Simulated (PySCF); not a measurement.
A structure optimised at PBE-D3(BJ)/def2-SVP, used in a PySCF frequency run:

```xyz
11

Ga    -0.3614     0.6320     0.0000
H     -1.3647     1.8439     0.0000
C     -0.6811    -1.3302     0.0000
C      0.5939    -2.1809     0.0000
H     -1.3178    -1.5581    -0.8831
H     -1.3178    -1.5581     0.8831
H      1.2242    -1.9834     0.8925
H      1.2242    -1.9834    -0.8925
H      0.3715    -3.2693     0.0000
O      1.3642     1.1919     0.0000
H      1.9926     0.4462     0.0000
```
Charge 0, spin multiplicity 1.

Write its SMILES, formula and point group.

C[CH2][GaH][OH], C2H7GaO, Cs

What are its rotational constants (standard atomic weights)?

7.8661, 3.1985, 2.3409 GHz
